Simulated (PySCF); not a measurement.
Gas-phase reaction: 2 AlF2OH + 4 H2 ⇌ Al2H6 + 2 O + 4 HF

Method: PySCF energies plus ideal-gas RRHO corrections (1 bar). † marks an energy on the PBE0/def2-TZVP geometry and frequencies; other levels use their own. MP2 and CCSD(T) freeze the core. 6-31G* has spherical d functions here. Open shells (unrestricted): O (multiplicity 3, electronic degeneracy 9); the rest are closed-shell singlets. Spin-orbit splitting is ignored; it lowers the true energy and changes the entropy of O. AlF2OH, Al2H6: computed as isolated molecules; such fragments, hydroxides, amides, oligomers or adducts are transient or little studied in the gas. MP2 isn't extrapolated to the basis-set limit; its ΔH°(298 K) is 1757.6 kJ in def2-SVP and 1845.6 kJ in def2-TZVPP. CCSD(T) isn't extrapolated to the basis-set limit; its ΔH°(298 K) is 1647.9 kJ in def2-SVP and 1731.7 kJ in def2-TZVPP. The harmonic model lacks anharmonicity and excited electronic states, which grow with temperature; levels with a mode under 35 cm⁻¹ are left out.

ΔH° and ΔS° at 298 K: BLYP/def2-TZVP† 1818 kJ, 174 J/K; CCSD(T)/def2-TZVPP† 1732 kJ, 174 J/K; HF/6-31G* 1369 kJ, 176 J/K; M06-2X/def2-TZVP† 1830 kJ, 174 J/K; MP2/def2-SVP† 1758 kJ, 174 J/K; MP2/def2-TZVPP† 1846 kJ, 174 J/K.

Question: With the heat capacities included, give log10 K (1 bar) at 500, 800, 1000, 1400, 2000 K from BLYP/def2-TZVP†, CCSD(T)/def2-TZVPP†, HF/6-31G*, M06-2X/def2-TZVP†, MP2/def2-SVP†, MP2/def2-TZVPP†.

Answer: 
```csv
T (K),BLYP/def2-TZVP†,CCSD(T)/def2-TZVPP†,HF/6-31G*,M06-2X/def2-TZVP†,MP2/def2-SVP†,MP2/def2-TZVPP†
500,-181.0,-172.0,-133.9,-182.2,-174.7,-183.9
800,-110.0,-104.4,-80.5,-110.8,-106.0,-111.8
1000,-86.3,-81.8,-62.8,-87.0,-83.2,-87.8
1400,-59.3,-56.1,-42.5,-59.8,-57.1,-60.3
2000,-39.0,-36.7,-27.2,-39.3,-37.4,-39.7
```
